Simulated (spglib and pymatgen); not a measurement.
Total pair distribution g(r) of the ideal crystal, all pairs weighted alike, broadened by a Gaussian of σ = 0.08 Å:

(r (Å), g(r)): (1.4, 0.00); (1.5, 0.08); (1.6, 0.89); (1.7, 2.09); (1.8, 1.04); (1.9, 0.11); (2.0, 0.00); (2.1, 0.05); (2.2, 0.59); (2.3, 1.83); (2.4, 1.59); (2.5, 0.45); (2.6, 0.74); (2.7, 2.01); (2.8, 2.40); (2.9, 2.51); (3.0, 1.30); (3.1, 0.21); (3.2, 0.01); (3.3, 0.05); (3.4, 0.56); (3.5, 1.42); (3.6, 1.03); (3.7, 0.96); (3.8, 1.23); (3.9, 1.51); (4.0, 0.98); (4.1, 0.30); (4.2, 0.89); (4.3, 1.52); (4.4, 1.01); (4.5, 1.10); (4.6, 0.91); (4.7, 0.57); (4.8, 0.78); (4.9, 1.32); (5.0, 1.76); (5.1, 1.46); (5.2, 1.30); (5.3, 0.99); (5.4, 0.47); (5.5, 0.45); (5.6, 0.89); (5.7, 1.14); (5.8, 0.72); (5.9, 0.48); (6.0, 0.60)

Task: Pick the candidate that matches the pair distribution.
A. HoCrO4, I4₁/a, origin choice 1 (No. 88), a = b = 4.9827 Å, c = 11.1704 Å, α = β = γ = 90.00°
B. Ho2TeO2, I4/mmm (No. 139), a = b = 3.8938 Å, c = 12.3762 Å, α = β = γ = 90.00°
C. Ho2SeO2, P-3m1 (No. 164), a = b = 3.8005 Å, c = 6.7589 Å, α = β = 90.00°, γ = 120.00°
D. LiCrO2, R-3m, hexagonal axes (No. 166), a = b = 2.9193 Å, c = 14.2527 Å, α = β = 90.00°, γ = 120.00°

Result: A, HoCrO4, I4₁/a, origin choice 1 (No. 88), a = b = 4.9827 Å, c = 11.1704 Å, α = β = γ = 90.00°

Other candidates: LiCrO2, DFT-relaxed, Materials Project mp-18793; Ho2SeO2, DFT-relaxed, Materials Project mp-13974; Ho2TeO2, DFT-relaxed, Materials Project mp-1178173.

Structure: Materials Project mp-19055, relaxed with DFT. Analysis: spglib and pymatgen, 0.01 Å.
